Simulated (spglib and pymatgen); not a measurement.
**Nd2Ir2O7 structure problem**

Space group Fd-3m, origin choice 1 (No. 227); a = b = c = 10.4101 Å, α = β = γ = 90.00°

```
atom  site  symmetry       x       y       z
----  ----  --------  ------  ------  ------
Nd     16c      .-3m  0.1250  0.1250  0.1250
Ir     16d      .-3m  0.6250  0.6250  0.6250
O      48f      2.mm  0.0000  0.0000  0.2927
O       8a      -43m  0.0000  0.0000  0.0000
```

Compute the powder pattern for Fe Kα radiation (λ = 1.93735 Å).

Simulated powder pattern, Fe Kα, λ = 1.93735 Å (kinematic, ideal powder, no thermal factors, no anomalous dispersion; the 30 strongest lines at most, above 1 %, up to 2θ = 90°):

```json
[
 {"2θ (°)": "18.55", "d (Å)": "6.010", "I/Imax (%)": "3.4", "hkl": "(111)"},
 {"2θ (°)": "35.95", "d (Å)": "3.139", "I/Imax (%)": "3.1", "hkl": "(311)"},
 {"2θ (°)": "37.61", "d (Å)": "3.005", "I/Imax (%)": "100", "hkl": "(222)"},
 {"2θ (°)": "43.70", "d (Å)": "2.603", "I/Imax (%)": "36", "hkl": "(400)"},
 {"2θ (°)": "63.52", "d (Å)": "1.840", "I/Imax (%)": "43", "hkl": "(440)"},
 {"2θ (°)": "76.23", "d (Å)": "1.569", "I/Imax (%)": "43", "hkl": "(622)"},
 {"2θ (°)": "80.28", "d (Å)": "1.503", "I/Imax (%)": "11", "hkl": "(444)"}
]
```

Coordinates from mp-1190299 of the Materials Project (computed, not measured). Worked out with spglib and pymatgen to 0.01 Å.
